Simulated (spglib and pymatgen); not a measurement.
## LaCu2Ni3 in P6/mmm

Space group P6/mmm (No. 191); a = 5.0414 Å, b = 5.0414 Å, c = 3.9278 Å, α = 90.00°, β = 90.00°, γ = 120.00°

| atom | site | symmetry | x | y | z |
|---|---|---|---|---|---|
| La | 1a | 6/mmm | 0.0000 | 0.0000 | 0.0000 |
| Cu | 2c | -6m2 | 0.3333 | 0.6667 | 0.0000 |
| Ni | 3g | mmm | 0.5000 | 0.5000 | 0.5000 |

Question: What layers does a cut along (110) meet, and what is the surface unit cell?

Answer: Surface mesh 3.928 Å × 8.732 Å, angle 90.0°, area 34.30 Å². The stacking repeats (up to a lateral shift) every 2.521 Å. Layers (atoms within 0.1 Å grouped), per mesh:

| layer | height (Å) | atoms | gap to next (Å) |
|---|---|---|---|
| 1 | 0.00 | La Cu2 Ni | 1.26 |
| 2 | 1.26 | Ni2 | 1.26 |

The structure is the DFT-relaxed one (GGA, GGA+U or r2SCAN) of Materials Project entry mp-1222916. By spglib and pymatgen, symprec 0.01 Å.
